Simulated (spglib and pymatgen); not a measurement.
```xyz
28
Lattice="5.1132 2.9521 3.8674 -5.1132 2.9521 3.8674 0.0000 -5.9043 3.8674" Properties=species:S:1:pos:R:3 pbc="T T T"
Rb     0.0000     2.9521     3.8674
Rb    -2.5566    -1.4761     3.8674
Rb     2.5566    -1.4761     3.8674
B      3.6744     2.1214     4.1867
B     -3.6744    -2.1214     7.4154
B     -3.6744     2.1214     4.1867
B      3.6744    -2.1214     7.4154
B      0.0000    -4.2428     4.1867
B      0.0000     4.2428     7.4154
B     -0.8876     0.5124     1.3439
B      0.8876    -0.5124    10.2582
B      0.0000    -1.0249     1.3439
B      0.0000     1.0249    10.2582
B      0.8876     0.5124     1.3439
B     -0.8876    -0.5124    10.2582
H      2.6521    -1.5312     7.1708
H     -2.6521     1.5312     4.4313
H      0.0000     3.0624     7.1708
H      0.0000    -3.0624     4.4313
H     -2.6521    -1.5312     7.1708
H      2.6521     1.5312     4.4313
H      1.5163    -0.8755     9.3029
H     -1.5163     0.8755     2.2992
H      0.0000     1.7509     9.3029
H      0.0000    -1.7509     2.2992
H     -1.5163    -0.8755     9.3029
H      1.5163     0.8755     2.2992
Cl     0.0000     0.0000     5.8010
```

Problem. Reduce this cell to its standard setting and name the space group.

Solution. Trigonal, point group -3m, Pearson symbol hR28; the primitive cell holds 28 atoms. Sites, in one of the equivalent choices of origin:

Space group R-3m, hexagonal axes (No. 166); a = b = 10.226 Å, c = 11.602 Å, α = β = 90.00°, γ = 120.00°

```
atom  site  symmetry       x       y       z
----  ----  --------  ------  ------  ------
Rb      9e      .2/m  0.0000  0.5000  0.0000
B      18h        .m  0.0938  0.1876  0.0275
B      18h        .m  0.1157  0.0579  0.1158
H      18h        .m  0.1604  0.3209  0.0486
H      18h        .m  0.1977  0.0988  0.1982
Cl      3b       -3m  0.0000  0.0000  0.5000
```

Coordinates from mp-24798 of the Materials Project (computed, not measured). (spglib and pymatgen; tolerance 0.01 Å.)
